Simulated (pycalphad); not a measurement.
# Effect of Zn content in Cu-Zn

Source of the numbers: pycalphad with the COST 507 light-alloy database (1999); pressure 1 atm. These are 1990s assessments: newer ones move some temperatures and phases. Amounts are mole fractions of atoms.

Question: One of these alloys has its liquidus at 858 °C, its solidus at 848 °C, and holds CUZN_GAMMA 0.51, ordered bcc (B2) 0.49 at 377 °C. Which?
A. Cu-39.52Zn (at.%)
B. Cu-52.7Zn (at.%)
C. Cu-79.05Zn (at.%)

Answer: B, Cu-52.7Zn (at.%). The others: Cu-39.52Zn (at.%), liquidus 896, solidus 890; Cu-79.05Zn (at.%), liquidus 714, solidus 600

Database names, with the compositions (at.%) that they take in these runs: CUZN_GAMMA: Zn 56-67 Cu 33-44.
